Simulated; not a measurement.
H4Si2, SMILES `[SiH2]=[SiH2]` (excited triplet) (charge 0, multiplicity 3). This triplet is an excited state, 1.08 eV above the relaxed singlet at the level composite: frozen-core CCSD(T) with HF/cc-pVQZ and the correlation energy extrapolated as X^-3 from cc-pVTZ and cc-pVQZ, plus CCSDT(Q) minus CCSD(T) in cc-pVDZ // B3LYP-D3(BJ)/def2-TZVP.

Calculation: frozen-core fic-MRCISD+Q@CASSCF(2e,2o)/cc-pVTZ // B3LYP-D3(BJ)/def2-TZVP.

Input for the program:
```yaml
crystal:
  periodic: [false, false, false]
  atoms:
    - { symbol: Si, position_ang: [1.182275, -0.223339, -0.139456] }
    - { symbol: Si, position_ang: [-1.113217, -0.46576, 0.104865] }
    - { symbol: H, position_ang: [1.915937, -0.420339, 1.136148] }
    - { symbol: H, position_ang: [1.647578, 1.039836, -0.776708] }
    - { symbol: H, position_ang: [-1.813072, 0.610744, 0.859556] }
    - { symbol: H, position_ang: [-1.806023, -0.676721, -1.191186] }
basis:
  gaussian: { orbitals: cc-pVTZ }
correlation:
  method: fic_mrcisd_q
  active_space: { window: { electrons: 2, orbitals: 2 } }
magnetization:
  spin_polarized: false
  initial_magnetization: 2
```

Output:

```
Functional definition: HF
712 factors; integrals over basis functions are off by at most 8.2e-4 eV
mean field evaluation 1: about -15784.9523 eV, gradient 1.1e1 eV
mean field evaluation 2: about -15784.9586 eV, gradient 1.1e1 eV
mean field evaluation 4: about -15786.2657 eV, gradient 9.6e-1 eV
mean field evaluation 8: about -15786.2812 eV, gradient 3.0e-4 eV
mean field -15786.28116136 eV, -580.1351323543 hartree, gradient 1.7e-6 eV, S^2 2.000000; 0 other end points of the search recorded, 0 dependent functions left out
reference -15786.28116136 eV, -580.1351323543 hartree; 17, 15 occupied and 107, 109 virtual orbitals, 712 factors
state -15786.28116136 eV, -580.1351323543 hartree
contracted CI cycle   1: correlation 0.00000000 eV, 0.0000000000 hartree, residual 2.13e1 eV
contracted CI cycle   2: correlation -6.25243337 eV, -0.2297726884 hartree, residual 3.07e0 eV
contracted CI cycle   3: correlation -6.39170791 eV, -0.2348909331 hartree, residual 6.52e-1 eV
contracted CI cycle   4: correlation -6.39870737 eV, -0.2351481585 hartree, residual 1.87e-1 eV
contracted CI cycle   5: correlation -6.39930535 eV, -0.2351701338 hartree, residual 5.51e-2 eV
contracted CI cycle   6: correlation -6.39935985 eV, -0.2351721367 hartree, residual 1.70e-2 eV
contracted CI cycle   7: correlation -6.39936474 eV, -0.2351723165 hartree, residual 5.11e-3 eV
contracted CI cycle   8: correlation -6.39936518 eV, -0.2351723329 hartree, residual 1.65e-3 eV
contracted CI cycle   9: correlation -6.39936523 eV, -0.2351723345 hartree, residual 5.23e-4 eV
state -15786.28116136 eV, -580.1351323543 hartree; corrected -15793.48791095 eV, -580.3999755170 hartree
Total energy: -15793.48791095 eV, -580.3999755170 hartree
```
